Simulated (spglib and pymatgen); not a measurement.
```cif
data_Cd2P4Rb4Se12
_chemical_formula_sum 'Rb4 Cd2 P4 Se12'
_space_group_name_H-M_alt 'P21/c'
_space_group_IT_number 14
_space_group_name_Hall '-P 2ybc'
_cell_length_a 6.76315
_cell_length_b 12.94496
_cell_length_c 9.72549
_cell_angle_alpha 90.000
_cell_angle_beta 125.424
_cell_angle_gamma 90.000
loop_
_atom_site_label
_atom_site_type_symbol
_atom_site_symmetry_multiplicity
_atom_site_Wyckoff_symbol
_atom_site_fract_x
_atom_site_fract_y
_atom_site_fract_z
_atom_site_occupancy
Rb1 Rb 4 e 0.27842 0.82116 0.02114 1
Cd1 Cd 2 c 0.00000 0.00000 0.50000 1
P1 P 4 e 0.35214 0.04071 0.37681 1
Se1 Se 4 e 0.24258 0.17777 0.45179 1
Se2 Se 4 e 0.04672 0.93080 0.23848 1
Se3 Se 4 e 0.53012 0.07356 0.25016 1
```

Task: Compute the powder pattern for Ag Kα radiation (λ = 0.560885 Å).

Result: Simulated powder pattern, Ag Kα, λ = 0.560885 Å (kinematic, ideal powder, no thermal factors, no anomalous dispersion; the 30 strongest lines at most, above 1 %, up to 2θ = 30°):

| 2θ (°) | I/Imax (%) | hkl |
|---|---|---|
| 4.76 | 40 | (011) |
| 4.97 | 24 | (020) |
| 8.49 | 25 | (031)+(012) |
| 9.18 | 13 | (111) |
| 9.52 | 28 | (022) |
| 9.61 | 31 | (-2 0 2) |
| 10.14 | 91 | (121) |
| 10.82 | 11 | (-2 2 2) |
| 11.05 | 100 | (-1 4 1) |
| 11.17 | 45 | (-1 2 3) |
| 11.23 | 32 | (-2 1 3) |
| 12.48 | 15 | (-1 3 3) |
| 12.70 | 42 | (220)+(112) |
| 13.84 | 11 | (-2 4 2) |
| 14.34 | 26 | (-2 2 4) |
| 14.65 | 9.9 | (211)+(-3 1 3) |
| 16.27 | 16 | (004) |
| 16.33 | 16 | (-3 2 1)+(-3 2 4) |
| 17.02 | 39 | (062)+(024) |
| 17.56 | 21 | (-3 4 3)+(300) |
| 17.72 | 9.4 | (202) |
| 19.00 | 11 | (260) |
| 19.14 | 18 | (143) |
| 19.29 | 8.9 | (-4 0 4) |
| 19.96 | 11 | (080)+(-3 5 4) |
| 20.27 | 11 | (-1 4 5)+(104) |
| 21.58 | 10 | (331)+(-3 5 5) |
| 22.20 | 14 | (-2 8 2) |
| 22.58 | 9.1 | (341)+(-3 4 6) |
| 26.81 | 8.8 | (282) |

Coordinates from mp-541897 of the Materials Project (computed, not measured). Analysis: spglib and pymatgen, 0.01 Å.
